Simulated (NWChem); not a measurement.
```csv
,SMILES,formula,geometry optimised at
A,[F][Be][O][SiH3],BeSiH3OF,PBE-D3(BJ)/def2-SVP
B,C1=[N][Ge@@H]([NH2])[O]1,CH4GeN2O,PBE0/def2-SVP
C,ClB(Cl)CC,C2H5BCl2,PBE0/def2-SVP
D,CCOB(F)F,C2H5BF2O,PBE0/def2-SVP
```

Question: Rank by dipole moment, lowest first, as NWChem gives it at BLYP/6-31G*. Flexible species stand in one conformer each, which need not be the lowest.

Answer: A (1.02 D), C (1.56 D), D (2.12 D), B (2.95 D)
